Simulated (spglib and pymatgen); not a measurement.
## HfCuSn: one structure

```yaml
crystal:
  lattice:
    - [4.44755, 0.00000, 0.00000]
    - [-2.22377, 3.85169, 0.00000]
    - [0.00000, 0.00000, 6.41241]
  atoms:
    - { symbol: Hf, position: [0.00000, 0.00000, 0.00492] }
    - { symbol: Hf, position: [0.00000, 0.00000, 0.50492] }
    - { symbol: Cu, position: [0.33333, 0.66667, 0.68653] }
    - { symbol: Cu, position: [0.66667, 0.33333, 0.18653] }
    - { symbol: Sn, position: [0.33333, 0.66667, 0.26035] }
    - { symbol: Sn, position: [0.66667, 0.33333, 0.76035] }
```

**Question.** Give the reciprocal lattice vectors (with 2π) and the volume of the Brillouin zone.

**Answer.** rows in 1/Å:
```
1.4127  0.8156  0.0000
0.0000  1.6313  0.0000
0.0000  0.0000  0.9798
```

Zone volume 2.258 Å⁻³.

**Question.** Reduce the Γ-centred 12×12×6 Monkhorst–Pack mesh by symmetry and time reversal: how many points are left?

**Answer.** 76 of 864.

The structure is the DFT-relaxed one (GGA, GGA+U or r2SCAN) of Materials Project entry mp-1018713. Analysis: spglib and pymatgen, 0.01 Å.
